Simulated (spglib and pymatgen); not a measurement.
BeAu in P2₁3

Space group P2₁3 (No. 198); a = b = c = 4.6870 Å, α = β = γ = 90.00°

| atom | site | symmetry | x | y | z |
|---|---|---|---|---|---|
| Be | 4a | .3. | 0.8460 | 0.8460 | 0.8460 |
| Au | 4a | .3. | 0.1529 | 0.1529 | 0.1529 |

Generate every atomic position in the conventional cell.

8 atoms, in fractional coordinates:

| atom | x | y | z |
|---|---|---|---|
| Be | 0.1540 | 0.3460 | 0.6540 |
| Be | 0.3460 | 0.6540 | 0.1540 |
| Be | 0.6540 | 0.1540 | 0.3460 |
| Be | 0.8460 | 0.8460 | 0.8460 |
| Au | 0.1529 | 0.1529 | 0.1529 |
| Au | 0.3471 | 0.8471 | 0.6529 |
| Au | 0.6529 | 0.3471 | 0.8471 |
| Au | 0.8471 | 0.6529 | 0.3471 |

Coordinates from mp-30365 of the Materials Project (computed, not measured). (spglib and pymatgen; tolerance 0.01 Å.)
